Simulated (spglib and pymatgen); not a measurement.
Space group I4/m (No. 87); a = b = 5.4878 Å, c = 8.3930 Å, α = β = γ = 90.00°

```
atom  site  symmetry       x       y       z
----  ----  --------  ------  ------  ------
Sr      4d      -4..  0.0000  0.5000  0.2500
Mn      2a     4/m..  0.0000  0.0000  0.0000
Ru      2b     4/m..  0.0000  0.0000  0.5000
O       8h       m..  0.2943  0.2012  0.0000
O       4e       4..  0.0000  0.0000  0.2660
```

### Question
Which lines does a powder of this crystal give with neutron radiation (λ = 1.5401 Å)?

### Answer
Simulated powder pattern, neutron, λ = 1.5401 Å (kinematic, ideal powder, no thermal factors, coherent scattering alone; the 30 strongest lines at most, above 1 %, up to 2θ = 90°):

```json
[
 {"2θ (°)": "19.30", "I/Imax (%)": "30", "hkl": "(101)"},
 {"2θ (°)": "32.60", "I/Imax (%)": "3.8", "hkl": "(200)"},
 {"2θ (°)": "35.99", "I/Imax (%)": "3.3", "hkl": "(103)"},
 {"2θ (°)": "38.16", "I/Imax (%)": "37", "hkl": "(121)"},
 {"2θ (°)": "39.18", "I/Imax (%)": "100", "hkl": "(202)"},
 {"2θ (°)": "43.06", "I/Imax (%)": "32", "hkl": "(004)"},
 {"2θ (°)": "46.77", "I/Imax (%)": "43", "hkl": "(220)"},
 {"2θ (°)": "49.34", "I/Imax (%)": "16", "hkl": "(123)+(213)"},
 {"2θ (°)": "51.04", "I/Imax (%)": "5.8", "hkl": "(301)"},
 {"2θ (°)": "55.03", "I/Imax (%)": "2.5", "hkl": "(204)"},
 {"2θ (°)": "57.34", "I/Imax (%)": "7.8", "hkl": "(105)"},
 {"2θ (°)": "57.39", "I/Imax (%)": "7.5", "hkl": "(312)+(132)"},
 {"2θ (°)": "60.39", "I/Imax (%)": "1.8", "hkl": "(303)"},
 {"2θ (°)": "61.89", "I/Imax (%)": "10", "hkl": "(231)+(321)"},
 {"2θ (°)": "65.44", "I/Imax (%)": "49", "hkl": "(224)"},
 {"2θ (°)": "67.53", "I/Imax (%)": "21", "hkl": "(125)+(215)"},
 {"2θ (°)": "68.29", "I/Imax (%)": "17", "hkl": "(400)"},
 {"2θ (°)": "70.33", "I/Imax (%)": "5.0", "hkl": "(233)+(323)"},
 {"2θ (°)": "71.72", "I/Imax (%)": "24", "hkl": "(411)+(141)"},
 {"2θ (°)": "72.39", "I/Imax (%)": "3.7", "hkl": "(402)"},
 {"2θ (°)": "73.07", "I/Imax (%)": "1.8", "hkl": "(330)"},
 {"2θ (°)": "76.33", "I/Imax (%)": "32", "hkl": "(206)"},
 {"2θ (°)": "77.02", "I/Imax (%)": "5.8", "hkl": "(305)"},
 {"2θ (°)": "77.74", "I/Imax (%)": "9.2", "hkl": "(240)+(420)"},
 {"2θ (°)": "79.69", "I/Imax (%)": "18", "hkl": "(413)+(143)"},
 {"2θ (°)": "81.66", "I/Imax (%)": "33", "hkl": "(422)+(242)"},
 {"2θ (°)": "84.23", "I/Imax (%)": "25", "hkl": "(404)"},
 {"2θ (°)": "86.15", "I/Imax (%)": "11", "hkl": "(235)+(325)"},
 {"2θ (°)": "88.75", "I/Imax (%)": "3.3", "hkl": "(334)"},
 {"2θ (°)": "89.99", "I/Imax (%)": "5.8", "hkl": "(316)+(136)"}
]
```

Structure: Materials Project mp-1218769, relaxed with DFT. (spglib and pymatgen; tolerance 0.01 Å.)
